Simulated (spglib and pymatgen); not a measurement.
Dy₂Fe₁₇N₃ structure problem

The cell below is in an arbitrary setting: basis, origin, orientation and order of atoms are not standard.

```
Dy2Fe17N3
1.0
    4.29963    -7.44719     0.00000
   -4.29963     2.48240     4.19138
    0.00000     0.00000   -12.57413
Dy Fe N
2 17 3
Direct
  0.82064   0.88624   0.39467
  0.82064   0.88624   0.71177
  0.10310   0.73362   0.33568
  0.82064   0.88624   0.14831
  0.25572   0.03886   0.77076
  0.30810   0.86117   0.19774
  0.33317   0.91131   0.90870
  0.10310   0.88624   0.05322
  0.53818   0.88624   0.05322
  0.30810   0.37371   0.39616
  0.82064   0.39878   0.71027
  0.38556   0.73362   0.33568
  0.53818   0.03886   0.77076
  0.32064   0.38624   0.05322
  0.32064   0.88624   0.55322
  0.82064   0.37371   0.39616
  0.82064   0.88624   0.95813
  0.33317   0.39878   0.71027
  0.82064   0.38624   0.05322
  0.32064   0.38624   0.55322
  0.32064   0.88624   0.05322
  0.82064   0.38624   0.55322
```

**Question.** Reduce this cell to its standard setting and name the space group.

**Answer.** Trigonal, point group -3m, Pearson symbol hR22; the primitive cell holds 22 atoms. Sites, in one of the equivalent choices of origin:

Space group R-3m, hexagonal axes (No. 166); a = b = 8.599 Å, c = 12.574 Å, α = β = 90.00°, γ = 120.00°

| atom | site | symmetry | x | y | z |
|---|---|---|---|---|---|
| Dy | 6c | 3m | 0.0000 | 0.0000 | 0.3414 |
| Fe | 9d | .2/m | 0.5000 | 0.5000 | 0.5000 |
| Fe | 18f | .2 | 0.0000 | 0.2825 | 0.0000 |
| Fe | 18h | .m | 0.5042 | 0.0084 | 0.1529 |
| Fe | 6c | 3m | 0.0000 | 0.0000 | 0.0951 |
| N | 9e | .2/m | 0.0000 | 0.5000 | 0.0000 |

Coordinates from mp-1190690 of the Materials Project (computed, not measured). By spglib and pymatgen, symprec 0.01 Å.
